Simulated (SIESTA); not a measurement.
A self-consistent single point of a (110) slab of CsCl (cut from a parent of space group no. 221; 8 atoms in the cell) with SIESTA.

Method: SIESTA with GGA PBE, numerical atomic orbitals DZP, PseudoDojo PBE standard norm-conserving potentials (rewritten from UPF to PSML).

The change in words: vacuum of 10 angstrom (first run: 14 Å); Slab.DipoleCorrection: default → vacuum. Reference geometry:
```
CELL_PARAMETERS angstrom
      4.14060     0.00000     0.00000
      0.00000     5.85569     0.00000
      0.00000     0.00000    22.78348
ATOMIC_POSITIONS crystal
  Cs 0.00000 0.25000 0.30724
  Cl 0.50000 0.75000 0.30724
  Cs 0.00000 0.75000 0.43574
  Cl 0.50000 0.25000 0.43574
  Cs 0.00000 0.25000 0.56425
  Cl 0.50000 0.75000 0.56425
  Cs 0.00000 0.75000 0.69276
  Cl 0.50000 0.25000 0.69276
```

Reference input (self-consistent single point, DFT, GGA PBE, numerical atomic orbitals DZP, PseudoDojo PBE standard norm-conserving potentials (rewritten from UPF to PSML)): XC.functional = GGA; XC.authors = PBE; potentials = PseudoDojo PBE standard; PAO.BasisSize = DZP; PAO.EnergyShift = 0.005 Ry; MeshCutoff = 300 Ry; kgrid.MonkhorstPack = 6 4 1; OccupationFunction = FD; ElectronicTemperature = 20 meV; MaxSCFIterations = 150; SCF.Mixer.Method = Pulay; SCF.Mixer.Weight = 0.1. This run's input differs from it in these lines:

```diff
@@ -14,3 +14,3 @@
      0.000000000    5.855693000    0.000000000
-     0.000000000    0.000000000   22.783481000
+     0.000000000    0.000000000   18.783488000
 %endblock LatticeVectors
@@ -18,10 +18,10 @@
 %block AtomicCoordinatesAndAtomicSpecies
-     0.000000000    2.766414010   13.228076641  1
-     3.912299996    8.299242030   13.228076641  2
-     0.000000000    8.299242030   18.760800208  1
-     3.912299996    2.766414010   18.760800208  2
-     0.000000000    2.766414010   24.293739048  1
-     3.912299996    8.299242030   24.293739048  2
-     0.000000000    8.299242030   29.826462615  1
-     3.912299996    2.766414010   29.826462615  2
+     0.000000000    2.766414010    9.448622033  1
+     3.912299996    8.299242030    9.448622033  2
+     0.000000000    8.299242030   14.981364180  1
+     3.912299996    2.766414010   14.981364180  2
+     0.000000000    2.766414010   20.514283805  1
+     3.912299996    8.299242030   20.514283805  2
+     0.000000000    8.299242030   26.047025952  1
+     3.912299996    2.766414010   26.047025952  2
 %endblock AtomicCoordinatesAndAtomicSpecies
@@ -40,2 +40,3 @@
 ElectronicTemperature        20.0 meV
+Slab.DipoleCorrection        vacuum
```

Output (repeated stretches shortened):

```
        iscf     Eharris(eV)        E_KS(eV)     FreeEng(eV)     dDmax    Ef(eV) dHmax(eV)
   scf:    1    -4335.265611    -4338.306421    -4338.306421  0.487103 -4.573110  4.907428
   scf:    2    -4339.584161    -4338.962137    -4338.962137  0.057272 -4.670689  3.986285
   scf:    3    -4340.688357    -4340.208515    -4340.208515  0.235812 -5.389902  0.323672
   scf:    4    -4340.240402    -4340.231098    -4340.231098  0.038935 -5.383330  0.275806
   scf:    5    -4340.251599    -4340.242368    -4340.242368  0.019331 -5.550390  0.119109
   [... 3 lines left out ...]
   scf:    9    -4340.243574    -4340.243572    -4340.243572  0.000694 -5.573948  0.002588
   scf:   10    -4340.243573    -4340.243573    -4340.243573  0.000253 -5.571761  0.000202
   scf:   11    -4340.243573    -4340.243573    -4340.243573  0.000038 -5.571717  0.000130
   scf:   12    -4340.243573    -4340.243573    -4340.243573  0.000006 -5.571715  0.000114
SCF Convergence by DM+H criterion
max |DM_out - DM_in|         :     0.0000061817
max |H_out - H_in|      (eV) :     0.0001144858
SCF cycle converged after 12 iterations

Using DM_out to compute the final energy and forces

siesta: E_KS(eV) =            -4340.2436

siesta: E_KS - E_eggbox =     -4340.2436

siesta: Atomic forces (eV/Ang):
     1   -0.000000    0.000000   -0.083143
     2    0.000000    0.000000   -0.075366
     3   -0.000000   -0.000000    0.006131
     4    0.000000    0.000000   -0.034916
     5    0.000000    0.000000   -0.006131
     6   -0.000000   -0.000000    0.034916
     7   -0.000000    0.000000    0.083143
     8    0.000000    0.000000    0.075366
   Tot    0.000000    0.000000    0.000000
   Max    0.083143
   Res    0.033972    sqrt( Sum f_i^2 / 3N )
   Max    0.083143    constrained

   [... lines left out ...]
siesta: FreeEng =     -4340.243573
   [... lines left out ...]
siesta:    -0.006319   -0.000000   -0.000000
siesta:    -0.000000    0.001764    0.000000
siesta:    -0.000000    0.000000   -0.003233

siesta: Cell volume =        455.425998 Ang**3

siesta: Pressure (static):
siesta:                Solid            Molecule  Units
siesta:           0.00002827          0.00001650  Ry/Bohr**3
siesta:           0.00259579          0.00151508  eV/Ang**3
siesta:           4.15891187          2.42743183  kBar
```

The run converged in 12 iterations. Against the reference run the free energy is nearly the same (within 1 meV/atom), the largest force hardly changes (0.082 to 0.083 eV/Å) and the gap on the mesh goes from 4.063 to 4.012 eV.

The starting cell has typed, rounded lattice constants, without a prior relaxation at this level. The slab is cut from that crystal, and its faces are unrelaxed. Its lattice was rescaled by up to half a per cent. Spin polarisation is off, though cut faces can carry moments; a gap of a slab can lie between surface states. Values carry the incompleteness of an atom-centred basis. The basis of the alkali or alkaline-earth atoms may lack their empty d shell, which can raise the gap.

Cost on one core of a shared machine: roughly 90 s.
